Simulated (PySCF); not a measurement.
Gas-phase reaction: 3 Ge₂H₆ + 3 C₃H₈ ⇌ 6 CH₃GeH₃ + C₃H₆ (cyclic)

Energies from PySCF, thermal terms from the rigid-rotor harmonic-oscillator model, ideal gas at 1 bar. † marks an energy on the PBE0/def2-TZVP geometry and frequencies; other levels use their own. MP2 freezes the core. 6-31G* has spherical d functions here. All species are closed-shell singlets. Ge: all electrons, no relativistic terms. MP2 isn't extrapolated to the basis-set limit.

HF/def2-TZVP† gives ΔH°(298 K) = 131 kJ.

### Question
What do HF/6-31G*, MP2/def2-TZVPP†, LDA/def2-TZVP† give?

### Answer
HF/6-31G*: 185 kJ; MP2/def2-TZVPP†: 116 kJ; LDA/def2-TZVP†: 186 kJ. For scale, ΔH°(298 K) is 131 kJ at this level, 140 kJ at ωB97M-V/def2-TZVP†, and runs from 107 to 194 kJ over the 19 levels computed.
